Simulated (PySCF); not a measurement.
Computed IR spectrum (relative IR intensity) of a molecule C8H8. The structure is a stationary point at PBE0-D3(BJ)/def2-SVP. The values are those of a single conformer. All values below come from PBE0-D3(BJ)/def2-SVP (PySCF 2.14.0). Harmonic, unscaled wavenumbers; measured fundamentals usually lie a few per cent lower.

ν (cm⁻¹): 487 (m), 793 (w), 848 (vw), 910 (vs), 1147 (w), 1353 (w), 1462 (w), 1702 (m), 3214 (m), 3277 (w) (against the strongest line: vs over 80 %, s over 45 %, m over 15 %, w over 4 %, vw less)

Question: Identify the compound among the candidates.
(A) C1=CC2=C(C=CC2)C1
(B) C#C[C@H]1C[C@H](C#C)C1
(C) C#CC1=CCC=C1C
(D) C=c1ccc(=C)cc1

Answer: D, C=c1ccc(=C)cc1
